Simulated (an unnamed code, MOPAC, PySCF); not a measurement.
Potential energy curve for CH₅N, SMILES CN. The N2–H7 bond (N2 also carries C, H; H7 carries nothing else) is stretched with both fragments frozen at the PBE0/def2-TZVP optimised geometry.

Levels of theory: RKS-PBE = restricted PBE/cc-pVTZ (unnamed code); RKS-M06-2X/6-31G* = PySCF with restricted M06-2X/6-31G*, spherical d; PM6, restricted, heats of formation (MOPAC); MRCISD+Q = FIC MRCISD+Q on CASSCF(2,2)/cc-pVTZ, frozen core in the unnamed code.

Energies relative to the lowest point of each curve near equilibrium, in eV:

```
R / Å  RKS-PBE  RKS-M06-2X/6-31G*    PM6
-----  -------  -----------------  -----
0.76     2.613              2.672  1.181
0.80     1.685              1.712  0.803
0.86     0.766              0.767  0.396
0.96     0.084              0.077  0.048
1.03     0.000              0.004  0.001
1.06     0.028              0.039  0.023
1.13     0.197              0.228  0.158
1.18     0.380              0.429  0.315
1.65     2.653              2.950  2.980
2.23     4.542              5.311  5.923
2.46     4.982              5.943  6.656
2.71     5.331              6.480  7.238
```

Task: Predict the corresponding MRCISD+Q column.

Result: 0.76: 2.533; 0.80: 1.614; 0.86: 0.712; 0.96: 0.064; 1.03: 0.008; 1.06: 0.048; 1.13: 0.244; 1.18: 0.446; 1.65: 2.791; 2.23: 4.228; 2.46: 4.404; 2.71: 4.495 (eV).

The restricted form behind RKS-PBE, RKS-M06-2X/6-31G*, PM6 keeps the bonding electrons paired and can't separate into open-shell fragments.
